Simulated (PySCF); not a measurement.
Gas-phase reaction: SnHCl + 2 Cl₂ ⇌ SnCl₄ + HCl

Energies from PySCF, thermal terms from the rigid-rotor harmonic-oscillator model, ideal gas at 1 bar. † marks an energy on the PBE0/def2-TZVP geometry and frequencies; other levels use their own. MP2 freezes the core. All species are closed-shell singlets. Sn: scalar-relativistic def2 core potential, no spin-orbit coupling. SnHCl: computed as isolated molecules; such fragments, hydroxides, amides, oligomers or adducts are transient or little studied in the gas. MP2 isn't extrapolated to the basis-set limit.

| level | ΔH°(298 K), kJ |
|---|---|
| HF/def2-TZVP† | -631 |
| MP2/def2-SVP† | -690 |
| MP2/def2-TZVPP† | ___ |
| PBE/def2-SVP | ___ |
| PBE/def2-TZVP† | ___ |
| PBE0/def2-QZVP† | -591 |
| r2SCAN/def2-TZVP† | ___ |
| LDA/def2-TZVP† | -586 |
| ωB97M-V/def2-TZVP† | -602 |
| ωB97X-V/def2-TZVP† | -615 |

Problem. Some entries are withheld; supply them.

Solution. 
- MP2/def2-TZVPP†, ΔH°(298 K), kJ: -646
- PBE/def2-SVP, ΔH°(298 K), kJ: -583
- PBE/def2-TZVP†, ΔH°(298 K), kJ: -553
- r2SCAN/def2-TZVP†, ΔH°(298 K), kJ: -614
